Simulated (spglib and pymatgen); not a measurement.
Total pair distribution g(r) of the ideal crystal, all pairs weighted alike, broadened by a Gaussian of σ = 0.08 Å:

```
r (Å) | g(r)
      2.1 |  0.00
      2.2 |  0.01
      2.3 | # 0.24
      2.4 | ############ 1.86
      2.5 | ############################## 4.77
      2.6 | ######################### 3.92
      2.7 | ###### 0.89
      2.8 |  0.05
      2.9 |  0.02
      3.0 | # 0.14
      3.1 | ## 0.26
      3.2 | # 0.15
      3.3 | ## 0.28
      3.4 | ###### 1.03
      3.5 | ################ 2.47
      3.6 | ##################### 3.35
      3.7 | ################## 2.78
      3.8 | ######## 1.25
      3.9 | ## 0.27
      4.0 |  0.06
      4.1 |  0.07
      4.2 | ### 0.41
      4.3 | ##### 0.77
      4.4 | ####### 1.08
      4.5 | ####### 1.19
      4.6 | ######## 1.20
      4.7 | ###### 0.95
      4.8 | ##### 0.87
      4.9 | ###### 0.98
      5.0 | ######## 1.34
      5.1 | ####### 1.18
      5.2 | ## 0.38
      5.3 | # 0.16
      5.4 | # 0.17
      5.5 | ### 0.44
      5.6 | ###### 1.00
      5.7 | ######## 1.32
      5.8 | ########## 1.52
      5.9 | ######## 1.19
      6.0 | ###### 0.97
```

Q: Which structure gives this pair distribution?
A) MgSe, Fm-3m (No. 225), a = b = c = 5.4675 Å, α = β = γ = 90.00°
B) Cr5Se8, C2/m (No. 12), a = 11.6820 Å, b = 7.2475 Å, c = 8.5017 Å, α = γ = 90.00°, β = 132.31°
C) SnSe, Fm-3m (No. 225), a = b = c = 6.0209 Å, α = β = γ = 90.00°
D) HgSe, F-43m (No. 216), a = b = c = 6.1927 Å, α = β = γ = 90.00°

A: B, Cr5Se8, C2/m (No. 12), a = 11.6820 Å, b = 7.2475 Å, c = 8.5017 Å, α = γ = 90.00°, β = 132.31°

Other candidates: MgSe, DFT-relaxed, Materials Project mp-10760; SnSe, DFT-relaxed, Materials Project mp-2693; HgSe, DFT-relaxed, Materials Project mp-820.

Coordinates from mp-1104327 of the Materials Project (computed, not measured). (spglib and pymatgen; tolerance 0.01 Å.)
